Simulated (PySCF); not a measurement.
Gas-phase reaction: GeBr2 + GeF4 = 2 GeF2 + Br2

Energies from PySCF (xtb for GFN2), thermal terms from the rigid-rotor harmonic-oscillator model, ideal gas at 1 bar. † marks an energy on the PBE0/def2-TZVP geometry and frequencies; other levels use their own. MP2 and CCSD(T) freeze the core. 6-31G* has spherical d functions here. All species are closed-shell singlets. B3LYP is the form with VWN-RPA correlation. Br, Ge: all electrons, no relativistic terms. MP2 isn't extrapolated to the basis-set limit; its ΔH°(298 K) is 304.9 kJ in def2-SVP and 296.7 kJ in def2-TZVPP. CCSD(T) isn't extrapolated to the basis-set limit; its ΔH°(298 K) is 274.7 kJ in def2-SVP and 276.7 kJ in def2-TZVPP. The harmonic model lacks anharmonicity and excited electronic states, which grow with temperature; levels with a mode under 35 cm⁻¹ are left out. Soft modes under 120 cm⁻¹ make the harmonic entropy rough for GeBr2.

| level | ΔE electronic, kJ | ΔH°(298 K), kJ | ΔS°(298 K), J/K | ΔG°(1400 K), kJ |
|---|---|---|---|---|
| B3LYP/6-31G* | 229 | 223 | 165 | 2 |
| CCSD(T)/def2-TZVPP† | 283 | 277 | 165 | 55 |
| GFN2-xTB | -56 | -62 | 160 | -277 |
| HF/6-31G* | 287 | 280 | 167 | 56 |
| M06-2X/def2-TZVP† | 290 | 284 | 165 | 62 |
| MP2/def2-TZVPP† | 304 | 297 | 165 | 75 |
| PBE0/def2-QZVP† | 256 | 249 | 165 | 27 |
| PBE0/def2-SVP† | 272 | 265 | 165 | 43 |
| PBE0/def2-TZVP | 261 | 254 | 165 | 32 |
| r2SCAN/def2-TZVP† | 275 | 269 | 165 | 47 |
| ωB97X-V/def2-TZVP† | 254 | 248 | 165 | 26 |
ΔH° is lowest at GFN2-xTB and highest at MP2/def2-TZVPP†. No reference value is set beside these.
